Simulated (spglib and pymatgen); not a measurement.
## NaZnSO4F structure problem

```cif
data_F4Na4O16S4Zn4
_chemical_formula_sum 'Na4 Zn4 S4 O16 F4'
_space_group_name_H-M_alt 'C2/c'
_space_group_IT_number 15
_space_group_name_Hall '-C 2yc'
_cell_length_a 6.82751
_cell_length_b 8.68539
_cell_length_c 7.24571
_cell_angle_alpha 90.000
_cell_angle_beta 113.772
_cell_angle_gamma 90.000
loop_
_space_group_symop_operation_xyz
  'x, y, z'
  '-x, -y, -z'
  '-x, y, -z+1/2'
  'x, -y, z+1/2'
  'x+1/2, y+1/2, z'
  '-x+1/2, -y+1/2, -z'
  '-x+1/2, y+1/2, -z+1/2'
  'x+1/2, -y+1/2, z+1/2'
loop_
_atom_site_label
_atom_site_type_symbol
_atom_site_symmetry_multiplicity
_atom_site_Wyckoff_symbol
_atom_site_fract_x
_atom_site_fract_y
_atom_site_fract_z
_atom_site_occupancy
Na1 Na 4 e 0.00000 0.66340 0.25000 1
Zn1 Zn 4 a 0.00000 0.00000 0.00000 1
S1 S 4 e 0.00000 0.32036 0.25000 1
O1 O 8 f 0.10068 0.22181 0.14222 1
O2 O 8 f 0.16450 0.42226 0.39904 1
F1 F 4 e 0.00000 0.08574 0.75000 1
```

**Question.** Compute the powder pattern for neutron radiation (λ = 1.5401 Å).

**Answer.** Simulated powder pattern, neutron, λ = 1.5401 Å (kinematic, ideal powder, no thermal factors, coherent scattering alone; the 30 strongest lines at most, above 1 %, up to 2θ = 90°):

```tsv
2θ (°)	d (Å)	I/Imax (%)	hkl
18.19	4.871	23	(-1 1 1)
24.47	3.633	23	(021)
26.85	3.316	61	(-1 1 2)
28.54	3.124	50	(200)
33.41	2.679	27	(-2 2 1)
33.98	2.635	34	(022)
36.87	2.435	22	(-2 2 2)
38.70	2.324	49	(-1 1 3)
38.91	2.312	100	(131)
41.14	2.192	53	(-3 1 1)
43.82	2.064	54	(041)
44.66	2.027	40	(-2 2 3)
44.69	2.025	51	(310)
52.02	1.756	65	(222)
52.07	1.754	31	(-1 1 4)+(311)
52.31	1.747	74	(-2 4 2)
54.19	1.691	28	(330)
58.93	1.566	33	(133)
60.73	1.523	69	(-1 3 4)+(331)
63.15	1.471	60	(-4 0 4)
65.00	1.433	26	(152)
66.74	1.400	22	(-1 1 5)
68.65	1.366	38	(-3 5 2)
74.79	1.268	37	(204)+(440)
76.27	1.247	32	(-1 5 4)+(351)
78.32	1.219	29	(-5 3 3)
83.02	1.162	25	(-2 2 6)
87.15	1.117	31	(-4 4 5)
87.41	1.115	68	(172)
89.86	1.090	28	(064)
```

Structure: Materials Project mp-1189154, relaxed with DFT. Worked out with spglib and pymatgen to 0.01 Å.
